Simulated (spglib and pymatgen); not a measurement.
Space group C2/c (No. 15); a = 6.5642 Å, b = 13.0272 Å, c = 5.8377 Å, α = γ = 90.00°, β = 123.01°

```csv
atom,site,symmetry,x,y,z
Na,4e,2,0.0000,0.1802,0.2500
Na,4e,2,0.0000,0.0555,0.7500
Er,4e,2,0.0000,0.4325,0.2500
Er,4e,2,0.0000,0.6932,0.2500
O,8f,1,0.2941,0.0635,0.2907
O,8f,1,0.2300,0.3120,0.2109
```

**Question.** How many optical modes are there at Γ, of which symmetry, and which show in IR and Raman spectra?

**Answer.** Point group 2/m, 16 atoms in the primitive cell, 48 modes. Γ = 10Ag + 14Bg + 10Au + 14Bu. Acoustic: Au + 2Bu. IR active: 9Au + 12Bu. Raman active: 10Ag + 14Bg. Silent: none. (Labels as in phonopy's character tables, standard setting.)

Structure: Materials Project mp-5586, relaxed with DFT. (spglib and pymatgen; tolerance 0.01 Å.)
